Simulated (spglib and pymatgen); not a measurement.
Space group F-43m (No. 216); a = b = c = 7.210 Å, α = β = γ = 90.00°

```csv
atom,site,symmetry,x,y,z
Sm,4c,-43m,0.2500,0.2500,0.2500
Y,4b,-43m,0.5000,0.5000,0.5000
Co,16e,.3m,0.8749,0.8749,0.8749
```

Question: Which reflections appear in the electron diffraction pattern down [211]?

Answer: one of each Friedel pair, out to 0.78 1/Å (kinematic intensities, thin crystal, no double diffraction; above 0.5 % of the strongest):

```json
[
 {"hkl": "1 -1 -1", "g (1/Å)": "0.240", "d (Å)": "4.163", "I (%)": "4.1"},
 {"hkl": "0 2 -2", "g (1/Å)": "0.392", "d (Å)": "2.549", "I (%)": "76"},
 {"hkl": "1 1 -3", "g (1/Å)": "0.460", "d (Å)": "2.174", "I (%)": "100"},
 {"hkl": "1 -3 1", "g (1/Å)": "0.460", "d (Å)": "2.174", "I (%)": "100"},
 {"hkl": "2 -2 -2", "g (1/Å)": "0.480", "d (Å)": "2.081", "I (%)": "80"},
 {"hkl": "2 0 -4", "g (1/Å)": "0.620", "d (Å)": "1.612", "I (%)": "1.0"},
 {"hkl": "2 -4 0", "g (1/Å)": "0.620", "d (Å)": "1.612", "I (%)": "1.0"},
 {"hkl": "3 -3 -3", "g (1/Å)": "0.721", "d (Å)": "1.388", "I (%)": "42"},
 {"hkl": "0 4 -4", "g (1/Å)": "0.785", "d (Å)": "1.275", "I (%)": "98"}
]
```

The structure is the DFT-relaxed one (GGA, GGA+U or r2SCAN) of Materials Project entry mp-1219005. Analysis: spglib and pymatgen, 0.01 Å.
